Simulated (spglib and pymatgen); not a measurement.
CrIrO$_{4}$: orthorhombic, a = 6.3026 Å, b = 6.3360 Å, c = 3.0651 Å, α = 90.00°, β = 90.00°, γ = 90.00°.

Give the spacings of the planes (3 -1 2) and (2 1 -1) and the angle between them.

d(3 -1 2) = 1.215 Å, d(2 1 -1) = 2.076 Å, angle between normals 102.6°; both lie in the zone [-1 7 5].

Give the spacings of the planes (-2 3 0) and (311) and the angle between them.

d(-2 3 0) = 1.754 Å, d(311) = 1.671 Å, angle between normals 102.9°; both lie in the zone [3 2 -11].

Compute d for (-2 1 3) and (-1 3 -2) and their interplanar angle.

d(-2 1 3) = 0.961 Å, d(-1 3 -2) = 1.217 Å, angle between normals 126.9°; both lie in the zone [-11 -7 -5].

Structure: Materials Project mp-753633, relaxed with DFT. (spglib and pymatgen; tolerance 0.01 Å.)
